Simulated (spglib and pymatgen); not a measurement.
An unreduced description of a crystal follows.

```cif
data_Gd4Pd4Sn4
_chemical_formula_sum 'Gd4 Pd4 Sn4'
_space_group_name_H-M_alt 'P 1'
_space_group_IT_number 1
_cell_length_a 9.21411
_cell_length_b 7.95465
_cell_length_c 8.66631
_cell_angle_alpha 90.000
_cell_angle_beta 105.711
_cell_angle_gamma 149.691
loop_
_space_group_symop_operation_xyz
  'x, y, z'
loop_
_atom_site_label
_atom_site_type_symbol
_atom_site_fract_x
_atom_site_fract_y
_atom_site_fract_z
_atom_site_occupancy
Gd1 Gd 0.85700 0.11595 0.28038 1
Gd2 Gd 0.35700 0.52493 0.78038 1
Gd3 Gd 0.33574 0.00367 0.25912 1
Gd4 Gd 0.83574 0.59469 0.75912 1
Pd1 Pd 0.64344 0.52259 0.06682 1
Pd2 Pd 0.14344 0.69117 0.56682 1
Pd3 Pd 0.04930 0.42845 0.97268 1
Pd4 Pd 0.54930 0.59703 0.47268 1
Sn1 Sn 0.03788 0.91394 0.46126 1
Sn2 Sn 0.15486 0.20568 0.07824 1
Sn3 Sn 0.53788 0.08870 0.96126 1
Sn4 Sn 0.65486 0.03092 0.57824 1
```

Question: Reduce this cell to its standard setting and name the space group.

Answer: Orthorhombic, point group mmm, Pearson symbol oP12; the primitive cell holds 12 atoms. Sites, in one of the equivalent choices of origin:

Space group Pnma (No. 62); a = 7.3131 Å, b = 4.6501 Å, c = 7.9546 Å, α = β = γ = 90.00°

```csv
atom,site,symmetry,x,y,z
Gd,4c,.m.,0.0106,0.2500,0.2955
Sn,4c,.m.,0.1915,0.2500,0.9126
Pd,4c,.m.,0.2029,0.7500,0.0843
```

Coordinates from mp-1103503 of the Materials Project (computed, not measured). Analysis: spglib and pymatgen, 0.01 Å.
